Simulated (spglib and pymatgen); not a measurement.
# Cs₃ScO₃ in P2₁/c

```cif
data_Cs12O12Sc4
_chemical_formula_sum 'Cs12 Sc4 O12'
_space_group_name_H-M_alt 'P21/c'
_space_group_IT_number 14
_space_group_name_Hall '-P 2ybc'
_cell_length_a 8.12679
_cell_length_b 7.34589
_cell_length_c 11.78995
_cell_angle_alpha 90.000
_cell_angle_beta 96.023
_cell_angle_gamma 90.000
loop_
_atom_site_label
_atom_site_type_symbol
_atom_site_symmetry_multiplicity
_atom_site_Wyckoff_symbol
_atom_site_fract_x
_atom_site_fract_y
_atom_site_fract_z
_atom_site_occupancy
Cs1 Cs 4 e 0.34896 0.16561 0.42577 1
Cs2 Cs 4 e 0.04980 0.37927 0.15536 1
Cs3 Cs 4 e 0.62380 0.17858 0.19344 1
Sc1 Sc 4 e 0.15125 0.91856 0.06538 1
O1 O 4 e 0.24069 0.67314 0.04285 1
O2 O 4 e 0.09735 0.44308 0.41500 1
O3 O 4 e 0.28639 0.05193 0.18511 1
```

Task: What layers does a cut along (100) meet, and what is the surface unit cell?

Result: Surface mesh 7.346 Å × 11.790 Å, angle 90.0°, area 86.61 Å². The stacking repeats (up to a lateral shift) every 8.082 Å. Layers (atoms within 0.1 Å grouped), per mesh:

| layer | height (Å) | atoms | formal charge | gap to next (Å) |
|---|---|---|---|---|
| 1 | 0.00 | Cs2 | +2 | 0.22 |
| 2 | 0.22 | Cs2 | +2 | 0.51 |
| 3 | 0.73 | O2 | -4 | 0.37 |
| 4 | 1.10 | O2 | -4 | 0.72 |
| 5 | 1.82 | Sc2 | +6 | 0.44 |
| 6 | 2.25 | O2 | -4 | 0.38 |
| 7 | 2.64 | Cs2 | +2 | 0.80 |
| 8 | 3.44 | Cs2 | +2 | 0.38 |
| 9 | 3.83 | O2 | -4 | 0.44 |
| 10 | 4.26 | Sc2 | +6 | 0.72 |
| 11 | 4.99 | O2 | -4 | 0.37 |
| 12 | 5.36 | O2 | -4 | 0.51 |
| 13 | 5.86 | Cs2 | +2 | 0.22 |
| 14 | 6.08 | Cs2 | +2 | 2.00 |

With formal charges Cs +1, Sc +3, O -2: the layers are charged, but a repeat unit that starts at layer 1 has no dipole, Tasker type II (non-polar for that cut).

Structure: Materials Project mp-768976, relaxed with DFT. Analysis: spglib and pymatgen, 0.01 Å.
